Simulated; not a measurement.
# Sb in place of As at several sites of NaAlAs2O7 (P2_1/c) (88 atoms)

Aim: make Sb in place of As at several sites of NaAlAs2O7 (P2_1/c) (88 atoms), relax each, and compare their energies.

Main program and level: unnamed code; Kohn-Sham DFT, PBE, PAW (set soft_2), plane waves.

## 1. Starting point

The cell holds 88 atoms: 8 Na, 8 Al, 16 As and 56 O. Cell: a = 13.823 Å, b = 8.134 Å, c = 9.545 Å, α = 90.0°, β = 107.5°, γ = 90.0°. It derives from NaAlAs2O7 (P2_1/c), repeated 2×1×1. NaAlAs2O7, space group P2_1/c, structure from the Crystallography Open Database, 2 x 1 x 1 conventional cells; every coordinate displaced by a Gaussian of 0.04 Å.

What the set-up can't give: The Brillouin zone is sampled at Γ only, in a cell whose shortest periodic width is 8 Å.

## 2. Single point at the start

The forces at the start show how far the geometry lies from a minimum of this functional.

Contents of input.yaml:

```yaml
crystal:
  lattice:
    - [13.8228, 0.0, 0.0]
    - [0.0, 8.1345, 0.0]
    - [-2.87171, 0.0, 9.10235]
  atoms:
    - { symbol: Na, position: [0.40213, 0.14286, 0.47428] }
    - { symbol: Na, position: [0.0967, 0.64478, 0.02253] }
    - { symbol: Na, position: [0.09622, 0.86579, 0.52836] }
    - { symbol: Na, position: [0.4089, 0.36228, 0.97637] }
    - { symbol: Al, position: [0.14185, 0.27336, 0.50352] }
    - { symbol: Al, position: [0.35608, 0.7793, 0.0021] }
    - { symbol: Al, position: [0.35925, 0.73152, 0.5041] }
    - { symbol: Al, position: [0.13888, 0.21883, 0.99474] }
    - { symbol: As, position: [0.2562, 0.41214, 0.28592] }
    - { symbol: As, position: [0.23746, 0.91781, 0.20503] }
    - { symbol: As, position: [0.23941, 0.58708, 0.70667] }
    - { symbol: As, position: [0.25939, 0.0809, 0.78895] }
    - { symbol: As, position: [0.46738, 0.53502, 0.29759] }
    - { symbol: As, position: [0.02667, 0.0348, 0.19824] }
    - { symbol: As, position: [0.02718, 0.46953, 0.70625] }
    - { symbol: As, position: [0.47288, 0.96462, 0.79834] }
    - { symbol: O, position: [0.18657, 0.41543, 0.12049] }
    - { symbol: O, position: [0.31101, 0.90491, 0.38547] }
    - { symbol: O, position: [0.31483, 0.59221, 0.87552] }
    - { symbol: O, position: [0.18796, 0.09404, 0.62625] }
    - { symbol: O, position: [0.2668, 0.60737, 0.36476] }
    - { symbol: O, position: [0.23467, 0.08939, 0.13205] }
    - { symbol: O, position: [0.2332, 0.40341, 0.6343] }
    - { symbol: O, position: [0.26411, 0.89832, 0.86243] }
    - { symbol: O, position: [0.23007, 0.26175, 0.38883] }
    - { symbol: O, position: [0.26082, 0.75936, 0.1088] }
    - { symbol: O, position: [0.26011, 0.7442, 0.60491] }
    - { symbol: O, position: [0.24126, 0.24835, 0.89072] }
    - { symbol: O, position: [0.3887, 0.37912, 0.28501] }
    - { symbol: O, position: [0.11694, 0.8743, 0.21146] }
    - { symbol: O, position: [0.11444, 0.62114, 0.71025] }
    - { symbol: O, position: [0.38282, 0.12988, 0.7792] }
    - { symbol: O, position: [0.0828, 0.44251, 0.35681] }
    - { symbol: O, position: [0.41826, 0.93317, 0.14766] }
    - { symbol: O, position: [0.41254, 0.56519, 0.64542] }
    - { symbol: O, position: [0.0812, 0.06187, 0.84698] }
    - { symbol: O, position: [0.46424, 0.67607, 0.41947] }
    - { symbol: O, position: [0.03771, 0.18037, 0.08636] }
    - { symbol: O, position: [0.03161, 0.31603, 0.58159] }
    - { symbol: O, position: [0.46308, 0.82383, 0.91647] }
    - { symbol: O, position: [0.44751, 0.60906, 0.12566] }
    - { symbol: O, position: [0.04689, 0.10453, 0.37837] }
    - { symbol: O, position: [0.05377, 0.38325, 0.8762] }
    - { symbol: O, position: [0.45418, 0.89882, 0.62736] }
    - { symbol: Na, position: [0.89963, 0.13474, 0.47428] }
    - { symbol: Na, position: [0.59904, 0.64547, 0.03206] }
    - { symbol: Na, position: [0.5919, 0.85583, 0.52414] }
    - { symbol: Na, position: [0.90841, 0.3654, 0.97762] }
    - { symbol: Al, position: [0.63788, 0.28539, 0.48804] }
    - { symbol: Al, position: [0.85866, 0.76679, 0.00284] }
    - { symbol: Al, position: [0.85763, 0.72353, 0.50549] }
    - { symbol: Al, position: [0.64023, 0.22867, 0.00135] }
    - { symbol: As, position: [0.75684, 0.41162, 0.29425] }
    - { symbol: As, position: [0.7472, 0.91364, 0.2166] }
    - { symbol: As, position: [0.73849, 0.59009, 0.70821] }
    - { symbol: As, position: [0.75769, 0.07886, 0.79061] }
    - { symbol: As, position: [0.97885, 0.53775, 0.29981] }
    - { symbol: As, position: [0.5256, 0.03225, 0.19727] }
    - { symbol: As, position: [0.52897, 0.46585, 0.7049] }
    - { symbol: As, position: [0.97057, 0.95322, 0.80175] }
    - { symbol: O, position: [0.68639, 0.40376, 0.11893] }
    - { symbol: O, position: [0.81444, 0.91598, 0.3788] }
    - { symbol: O, position: [0.81067, 0.59593, 0.88575] }
    - { symbol: O, position: [0.6866, 0.09363, 0.61876] }
    - { symbol: O, position: [0.76677, 0.59587, 0.36467] }
    - { symbol: O, position: [0.73267, 0.09282, 0.135] }
    - { symbol: O, position: [0.7356, 0.40837, 0.62521] }
    - { symbol: O, position: [0.76553, 0.89449, 0.86048] }
    - { symbol: O, position: [0.74371, 0.26275, 0.39494] }
    - { symbol: O, position: [0.76454, 0.76906, 0.10316] }
    - { symbol: O, position: [0.76374, 0.73766, 0.60653] }
    - { symbol: O, position: [0.73677, 0.24039, 0.90277] }
    - { symbol: O, position: [0.87997, 0.36937, 0.28513] }
    - { symbol: O, position: [0.61647, 0.88134, 0.20984] }
    - { symbol: O, position: [0.6175, 0.62079, 0.70559] }
    - { symbol: O, position: [0.88055, 0.11375, 0.78392] }
    - { symbol: O, position: [0.57863, 0.43882, 0.34869] }
    - { symbol: O, position: [0.91383, 0.94232, 0.14787] }
    - { symbol: O, position: [0.91467, 0.55913, 0.65034] }
    - { symbol: O, position: [0.5869, 0.05664, 0.86313] }
    - { symbol: O, position: [0.96205, 0.68481, 0.4163] }
    - { symbol: O, position: [0.53491, 0.17598, 0.08494] }
    - { symbol: O, position: [0.5427, 0.31706, 0.58084] }
    - { symbol: O, position: [0.9618, 0.8129, 0.91073] }
    - { symbol: O, position: [0.95232, 0.60267, 0.12134] }
    - { symbol: O, position: [0.55189, 0.11344, 0.3707] }
    - { symbol: O, position: [0.55106, 0.39558, 0.86838] }
    - { symbol: O, position: [0.94286, 0.90392, 0.62708] }
kpoints:
  mp_grid: { grid: [1, 1, 1] }
hamiltonian:
  xc: pbe
scf:
  occupations: { method: fixed }
output:
  forces: true
```

On the command line:

```
> dft run input.yaml --threads 4 --pin off --max-ram 8192MiB --backend cpu --events-out ev --progress --plain --runs-dir out
```

Numbers of over 12 decimals in the logs are rounded to 6 here.

Output:

```text
Engine: dft, aarch64-unknown-linux-gnu
Pseudopotentials: kind: paw
Pseudopotential: Na, paw, valence charge 9, recommended cutoff 420 eV (normal), Na.paw
Pseudopotential: Al, paw, valence charge 3, recommended cutoff 420 eV (normal), Al.paw
Pseudopotential: As, paw, valence charge 15, recommended cutoff 420 eV (normal), As.paw
Pseudopotential: O, paw, valence charge 6, recommended cutoff 420 eV (normal), O.paw
Functional definition: PBE
  parameter kappa = 0.804
  parameter beta = 0.066725
  exchange = pbe_x(kappa = kappa, mu = beta*pi^2/3)
  correlation = pbe_c(beta = beta)
Crystal: 88 atoms, lattice volume = 1023.482 Å³
Basis set: ecut = 420 eV, 19997 PW (Γ), exchange–correlation on 192×120×128 points (8 copies of the dense FFT grid, shifted against one another)
Bands: 424, of which v1, the nominal top of the filled ones, is band 336 counted from 1 (335 counted from 0)
Symmetry: 1 space group operations
Space group: P1 (ITA 1), of the structure as read, at distance tolerance 1.0e-4 Å
k-points: 1
Non-local potential: Na, projectors of the file, l = 0: 3, l = 1: 2, l = 2: 1
Non-local potential: Al, projectors of the file, l = 0: 2, l = 1: 2, l = 2: 1
Non-local potential: As, projectors of the file, l = 0: 2, l = 1: 2, l = 2: 3, l = 3: 1
Non-local potential: O, projectors of the file, l = 0: 2, l = 1: 2, l = 2: 1
PAW form: soft (Blöchl's): semilocal exchange-correlation on the pseudo side does not see the compensation charge
PAW one-centre angular grid: Na, 110 points (default); XC on 64 Gauss nodes
PAW one-centre angular grid: Al, 110 points (default); XC on 64 Gauss nodes
PAW one-centre angular grid: As, 590 points (default); XC on 64 Gauss nodes
PAW one-centre angular grid: O, 110 points (default); XC on 64 Gauss nodes
Initial density: superposition of atomic densities (neutral atoms: chi_scale 0, normalization atom), corrected by the library's trained network
Initial wavefunctions: pseudopotential atomic-orbital guess
Functional: x = pbe(κ = 0.804, μ = 0.219515), c = pbe(β = 0.066725)
SCF iter   1: F=—  HF=-125675.215014 eV  |F-HF|=—  |Δ(HF+E_count)|=         —  Δρ=2.26e-3  dr2=4.01e-2  ethr=1.77e-3  ⟨swp⟩=4.0  Hψ=1466  notcnv=0  defer=84
preconditioner: auto → Resta (q_TF=auto, 2.544 Å⁻¹)  ε∞=3.3  [insulator: Δε(μ)=2.862 eV  Ē_g=16.941 eV  n_scr=296 (ndim 8)  ℏωp=25.8 eV  f_vac=0.102  ε∞_Penn≈3.3]
SCF iter   2: F=—  HF=-125675.217547 eV  |F-HF|=—  |Δ(HF+E_count)|=   2.53e-3  Δρ=1.13e-3  dr2=7.86e-3  ethr=5.96e-6  ⟨swp⟩=2.0  Hψ=620  notcnv=0  defer=86
SCF iter   3: F=—  HF=-125675.221718 eV  |F-HF|=—  |Δ(HF+E_count)|=   4.17e-3  Δρ=4.47e-4  dr2=1.99e-3  ethr=1.17e-6  ⟨swp⟩=2.0  Hψ=515  notcnv=0  defer=86
SCF iter   4: F=—  HF=-125675.222313 eV  |F-HF|=—  |Δ(HF+E_count)|=   5.95e-4  Δρ=1.31e-4  dr2=1.80e-4  ethr=2.96e-7  ⟨swp⟩=2.0  Hψ=544  notcnv=0  defer=86
SCF iter   5: F=—  HF=-125675.222317 eV  |F-HF|=—  |Δ(HF+E_count)|=   4.38e-6  Δρ=7.25e-5  dr2=4.97e-5  ethr=2.67e-8  ⟨swp⟩=2.0  Hψ=561  notcnv=0  defer=80
SCF iter   6: F=—  HF=-125675.224260 eV  |F-HF|=—  |Δ(HF+E_count)|=   1.94e-3  Δρ=1.94e-5  dr2=3.32e-6  ethr=7.40e-9  ⟨swp⟩=2.0  Hψ=560  notcnv=0  defer=80
SCF iter   7: F=—  HF=-125675.224262 eV  |F-HF|=—  |Δ(HF+E_count)|=   1.62e-6  Δρ=8.80e-6  dr2=6.64e-7  ethr=4.95e-10  ⟨swp⟩=2.0  Hψ=669  notcnv=0  defer=80
SCF iter   8: F=—  HF=-125675.224262 eV  |F-HF|=—  |Δ(HF+E_count)|=   2.60e-7  Δρ=3.80e-6  dr2=1.24e-7  ethr=9.89e-11  ⟨swp⟩=2.0  Hψ=561  notcnv=0  defer=80
SCF iter   9: F=-125675.224262 eV  HF=-125675.224262 eV  |F-HF|=5.86e-9  |Δ(HF+E_count)|=   2.69e-8  Δρ=1.12e-6  dr2=1.15e-8  ethr=1.49e-11  ⟨swp⟩=3.0  Hψ=1092  notcnv=0
SCF 1 converged in 9 iterations: F = -125675.224262 eV  dr2 = 1.15e-8
  greatest PAW one-centre occupation: 1.000 electrons in one spin orbital (limit 2), on the As atom at site 53 (counted from 0), in its partial waves of l = 2
SCF converged after 9 iterations
Free energy (F): -125675.224262 eV
Harris-Foulkes:  -125675.224262 eV  (|F-HF|=5.86e-9)
Internal energy: -125675.224262 eV  (E = F + TS)
E sigma→0 (E₀):  -125675.224262 eV
Fermi energy:    6.165204 eV
--- Per-component energies (eV) ---
  E_band       = -6863.007575
  E_kinetic    = 12753.704555
  E_local      = -65699.574582  (includes V_loc(G=0)·N_el)
  E_nonlocal   = -6922.855985
  E_hartree    = 29519.264714
  E_xc         = -6033.703625
  E_vxc        = -7186.332239  (∫ρ·V_xc dr)
  E_paw        = -44199.440041  (= ΣΔE_a)
  E_vpaw       = 1153.380144  (= ΣTr[D̂ρ^β])
  E_aug_tail   = 0.138610  (compensation charges beyond the density's cutoff)
  E_ewald      = -45092.757907
  E_smearing   = -0.000000  (= −TS)
  E_closure    = 0.000000  (closes the sum)
  Σ components = -125675.224262   (vs F -125675.224262, Δ=0.00e0)
--- Forces (eV/Å), atoms counted from 1 ---
  atom   1  Na     0.13895756    -0.05437791     0.01038555
  atom   2  Na     0.10537700    -0.18677378     0.17868759
  atom   3  Na    -0.09181194     0.00586260    -0.02923652
  atom   4  Na    -0.21086172     0.05697585    -0.17468363
  atom   5  Al    -0.97193792     0.04617278    -0.63147781
  atom   6  Al     0.55247138    -1.06180423     0.61245336
  atom   7  Al     0.16595368    -0.64688438     0.35825574
  atom   8  Al     0.88830846     0.59610805    -0.95339296
  atom   9  As     0.97131067     2.81141646     4.72551497
  atom  10  As     1.82450018    -4.97914049     3.94302147
  atom  11  As     1.40384474     0.38524775    -0.76100887
  atom  12  As     0.54656361     2.66762646     4.26497135
  atom  13  As     2.60516603     2.06261233    -0.83835039
  atom  14  As    -1.56342873    -0.38581233     3.35390482
[...]
atom  87  O     -0.74615356    -0.74835169     3.11252246
  atom  88  O      0.72566023    -1.38847595    -1.84223849
  max |Σ_I F_I| component: 2.68e-5 eV/Å
```

Run time: 9.5 s. Hardware: 4 threads of Arm Neoverse V2, shared host; peak memory 1.4 GiB.

The column dr2 measures how far the density is from self-consistency, as an energy; F and HF (Harris–Foulkes) agree once it is small.

The r.m.s. force at the start is 1.6 eV/Å.

## 3. Relaxation

With the cell held, the atoms are moved downhill towards a nearby minimum.

Contents of input.yaml:

```yaml
crystal:
  lattice:
    - [13.8228, 0.0, 0.0]
    - [0.0, 8.1345, 0.0]
    - [-2.87171, 0.0, 9.10235]
  atoms:
    [... the 88 atom lines of step 2 ...]
kpoints:
  mp_grid: { grid: [1, 1, 1] }
hamiltonian:
  xc: pbe
scf:
  occupations: { method: fixed }
output:
  forces: true
relax:
  f_tol: 0.05
  max_steps: 120
```

Output:

```text
[...]
Crystal: 88 atoms, lattice volume = 1023.482 Å³
Basis set: ecut = 420 eV, 19997 PW (Γ), exchange–correlation on 192×120×128 points (8 copies of the dense FFT grid, shifted against one another)
Bands: 424, of which v1, the nominal top of the filled ones, is band 336 counted from 1 (335 counted from 0)
Symmetry: 1 space group operations
[...]
k-points: 1
[...]
SCF iter   1: F=—  HF=-125675.215014 eV  |F-HF|=—  |Δ(HF+E_count)|=         —  Δρ=2.26e-3  dr2=4.01e-2  ethr=1.77e-3  ⟨swp⟩=4.0  Hψ=1466  notcnv=0  defer=84
[...]
SCF iter   6: F=-125675.224261 eV  HF=-125675.224260 eV  |F-HF|=7.16e-7  |Δ(HF+E_count)|=   3.39e-6  Δρ=1.92e-5  dr2=3.30e-6  ethr=7.39e-9  ⟨swp⟩=2.0  Hψ=1200  notcnv=0
SCF 1 converged in 6 iterations: F = -125675.224261 eV  dr2 = 3.30e-6
[...]
relax step   1: F+E_penalty+E_count = -125675.22426121 eV  Δ(F+E_penalty+E_count) = +0.000e0 eV  max|allowed force component| = 6.215e0 eV/Å  Δτ_max = 0.0000 Å  (6 SCF iters, dr2 threshold 6.25e-5 eV, accepted)
[...]
relax step   2: F+E_penalty+E_count = -125679.28979193 eV  Δ(F+E_penalty+E_count) = -4.066e0 eV  max|allowed force component| = 2.709e0 eV/Å  Δτ_max = 0.1058 Å  (6 SCF iters, dr2 threshold 1.00e-4 eV, accepted)
[...]
relax step   3: F+E_penalty+E_count = -125680.76857152 eV  Δ(F+E_penalty+E_count) = -1.479e0 eV  max|allowed force component| = 1.865e-1 eV/Å  Δτ_max = 0.0925 Å  (6 SCF iters, dr2 threshold 1.00e-4 eV, accepted)
[...]
relax step   4: F+E_penalty+E_count = -125680.78997637 eV  Δ(F+E_penalty+E_count) = -2.140e-2 eV  max|allowed force component| = 3.466e-2 eV/Å  Δτ_max = 0.0354 Å  (8 SCF iters, accepted)
SCF converged after 8 iterations
Free energy (F): -125680.789976 eV
[...]
Internal energy: -125680.789976 eV  (E = F + TS)
E sigma→0 (E₀):  -125680.789976 eV
Fermi energy:    5.703386 eV
[...]
--- Forces (eV/Å), atoms counted from 1 ---
  atom   1  Na    -0.00848441     0.00000613     0.00258693
  atom   2  Na     0.01378682    -0.00042009     0.01183105
  atom   3  Na     0.01003536    -0.00012678     0.00172635
  atom   4  Na    -0.00784412    -0.00007742     0.00205643
  atom   5  Al    -0.00060079    -0.00082937     0.00105448
  atom   6  Al     0.00721809     0.00239357    -0.00392998
  atom   7  Al     0.00447108     0.00120966    -0.00058125
  atom   8  Al     0.00277732     0.00348203     0.00359858
  atom   9  As    -0.01855931    -0.01350911     0.00644528
  atom  10  As     0.02366544    -0.00782413    -0.00782460
  atom  11  As     0.01905139     0.01348266    -0.00300311
  atom  12  As     0.00419523     0.00703222     0.01311537
  atom  13  As     0.02254271     0.00383222    -0.01269103
  atom  14  As    -0.01336862     0.00474406     0.02386811
[...]
atom  87  O     -0.00776783     0.00921292    -0.01763857
  atom  88  O     -0.00189593    -0.00176300     0.01298004
  max |Σ_I F_I| component: 1.25e-4 eV/Å
--- Relaxed structure (4 steps of the walk, 4 accepted, 0 SCFs on fresh bases) ---
  F+E_penalty+E_count = -125680.78997637 eV   max|allowed force component| = 3.466e-2 eV/Å
  atoms:
    - { symbol: Na, position: [0.403162, 0.140381, 0.471702] }
    - { symbol: Na, position: [0.096046, 0.640403, 0.026429] }
    - { symbol: Na, position: [0.096062, 0.860226, 0.527147] }
    - { symbol: Na, position: [0.403296, 0.360301, 0.972017] }
[...]
- { symbol: O, position: [0.952672, 0.894997, 0.623459] }
```

Wall time 32 s (4 threads); peak memory 1.4 GiB; 2 min of CPU time.

The relaxation converged after 4 steps, 5.57 eV below its start, with a largest force component of 0.035 eV/Å.

(Continued in part 2 of 2.)

[Logs are printed without paths, hosts, clocks, repeated set-up lines and the standing remarks that a program may print on its own settings, such as how far it seeks lower states.]

[Hosts, paths, dates, database ids (printed as entryN), source tags and the programs' standing remarks are cut or masked in the printed files.]
